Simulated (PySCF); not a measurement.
Gas-phase reaction: SbCl₃ = Sb + 3 Cl

Method: PySCF energies plus ideal-gas RRHO corrections (1 bar). † marks an energy on the PBE0/def2-TZVP geometry and frequencies; other levels use their own. MP2 and CCSD(T) freeze the core. Open shells (unrestricted): Sb (multiplicity 4), Cl (multiplicity 2); the rest are closed-shell singlets. Spin-orbit splitting is ignored; it lowers the true energy and changes the entropy of Cl. Sb: scalar-relativistic def2 core potential, no spin-orbit coupling. MP2 isn't extrapolated to the basis-set limit. CCSD(T) isn't extrapolated to the basis-set limit.

MP2/def2-TZVPP† gives ΔH°(298 K) = 934 kJ.

### Question
What do PBE0/def2-TZVP, CCSD(T)/def2-SVP†, PBE/def2-SVP give?

### Answer
PBE0/def2-TZVP: 954 kJ; CCSD(T)/def2-SVP†: 768 kJ; PBE/def2-SVP: 980 kJ. For scale, ΔH°(298 K) is 934 kJ at this level, 963 kJ at ωB97M-V/def2-TZVP†, and runs from 563 to 1181 kJ over the 18 levels computed.
